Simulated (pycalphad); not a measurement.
**Effect of Li content in Mg-Li-Cu**

Computed with pycalphad from the COST 507 light-alloy database (1999), at 1 atm. These are 1990s assessments: newer ones move some temperatures and phases. Not assessed as a whole: an extrapolation from subsystems, which can miss ternary compounds. Phase fractions are per mole of atoms.

| alloy | liquidus (°C) | first solid | solidus (°C) | phases at 157 °C |
|---|---|---|---|---|
| Mg-0.3657Li-1.387Cu (wt.%) | 643 | hcp | 488 | hcp 0.98, CUMG2 0.02 |
| Mg-0.5511Li-1.393Cu (wt.%) | 641 | hcp | 489 | hcp 0.98, CUMG2 0.02 |
| Mg-0.7382Li-1.399Cu (wt.%) | 640 | hcp | 489 | hcp 0.98, CUMG2 0.02 |
| Mg-1.118Li-1.412Cu (wt.%) | 637 | hcp | 490 | hcp 0.98, CUMG2 0.02 |
| Mg-2.299Li-1.453Cu (wt.%) | 629 | hcp | 494 | hcp 0.98, CUMG2 0.02 |
| Mg-3.126Li-1.481Cu (wt.%) | … | hcp | … | hcp 0.98, CUMG2 0.02 |

Complete the blanks.


- Mg-3.126Li-1.481Cu (wt.%), liquidus (°C): 623
- Mg-3.126Li-1.481Cu (wt.%), solidus (°C): 497

Database names, with the compositions (at.%) that they take in these runs: CUMG2: Mg 67 Cu 33.
